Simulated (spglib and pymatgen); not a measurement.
Total pair distribution g(r) of the ideal crystal, all pairs weighted alike, broadened by a Gaussian of σ = 0.08 Å:

```
r (Å) | g(r)
      1.6 |  0.00
      1.7 |  0.04
      1.8 | ### 0.43
      1.9 | ####### 1.13
      2.0 | ######### 1.42
      2.1 | ########### 1.77
      2.2 | #### 0.69
      2.3 |  0.06
      2.4 |  0.00
      2.5 |  0.00
      2.6 |  0.08
      2.7 | ######## 1.21
      2.8 | ########################### 4.31
      2.9 | ############################## 4.74
      3.0 | ################# 2.74
      3.1 | #### 0.60
      3.2 |  0.03
      3.3 |  0.03
      3.4 | ### 0.40
      3.5 | ####### 1.18
      3.6 | ##### 0.74
      3.7 | # 0.20
      3.8 | ## 0.26
      3.9 | # 0.21
      4.0 | #### 0.61
      4.1 | ########### 1.66
      4.2 | ############ 1.82
      4.3 | #### 0.63
      4.4 |  0.08
      4.5 | ## 0.33
      4.6 | ####### 1.15
      4.7 | ######### 1.39
      4.8 | ####### 1.03
      4.9 | ###### 0.90
      5.0 | ################ 2.47
      5.1 | ###################### 3.40
      5.2 | ########## 1.63
      5.3 | ## 0.30
      5.4 |  0.07
      5.5 | ### 0.40
      5.6 | ##### 0.78
      5.7 | #### 0.57
      5.8 | ## 0.33
      5.9 | #### 0.71
      6.0 | ### 0.52
```

**Question.** Pick the candidate that matches the pair distribution.
A. Rb2CuCl4, Cmce (No. 64), a = 15.6726 Å, b = 7.1363 Å, c = 7.1477 Å, α = β = γ = 90.00°
B. RbMnF3, Pm-3m (No. 221), a = b = c = 4.2325 Å, α = β = γ = 90.00°
C. Rb2CuF4, I4/mmm (No. 139), a = b = 4.1952 Å, c = 13.2546 Å, α = β = γ = 90.00°
D. RbCdF3, Pm-3m (No. 221), a = b = c = 4.4250 Å, α = β = γ = 90.00°

**Answer.** C, Rb2CuF4, I4/mmm (No. 139), a = b = 4.1952 Å, c = 13.2546 Å, α = β = γ = 90.00°

Other candidates: Rb2CuCl4, DFT-relaxed, Materials Project mp-23508; RbMnF3, DFT-relaxed, Materials Project mp-558749; RbCdF3, DFT-relaxed, Materials Project mp-6951.

Structure: Materials Project mp-1025177, relaxed with DFT. Worked out with spglib and pymatgen to 0.01 Å.
